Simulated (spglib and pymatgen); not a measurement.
An unreduced description of a crystal follows.

```xyz
12
Lattice="0.0017 1.5080 3.8376 -8.4416 5.5164 2.2662 -8.6184 -2.1571 5.2816" Properties=species:S:1:pos:R:3 pbc="T T T"
Hf    -4.4707     1.2177     5.5420
Hf   -13.0007     2.8974     9.3159
Hf    -8.5185     0.1339     8.1848
Hf    -8.4301     3.9707     6.6771
Sb   -13.9518     4.0817     6.6359
Sb   -10.6945     3.2622     4.7414
Sb    -7.4807     1.2783     5.5195
Sb   -10.7830    -0.5745     6.2491
Sb    -2.2079     0.4182     3.6401
Sb    -5.4218     2.4021     2.8619
Sb   -10.7379     2.0978     7.4140
Sb    -7.3922     5.1150     4.0118
```

**Question.** What is the symmetry of this crystal? Give space group, standard cell and sites.

**Answer.** Tetragonal, point group 4/mmm, Pearson symbol tP6; the primitive cell holds 6 atoms. Sites, in one of the equivalent choices of origin:

Space group P4/nmm, origin choice 1 (No. 129); a = 4.1233 Å, b = 4.1233 Å, c = 8.5337 Å, α = 90.00°, β = 90.00°, γ = 90.00°

```json
[
 {"atom": "Hf", "site": "2c", "symmetry": "4mm", "x": "0.5000", "y": "0.0000", "z": "0.2653"},
 {"atom": "Sb", "site": "2c", "symmetry": "4mm", "x": "0.0000", "y": "0.5000", "z": "0.3819"},
 {"atom": "Sb", "site": "2a", "symmetry": "-4m2", "x": "0.0000", "y": "0.0000", "z": "0.0000"}
]
```

Structure: Materials Project mp-1018717, relaxed with DFT. By spglib and pymatgen, symprec 0.01 Å.
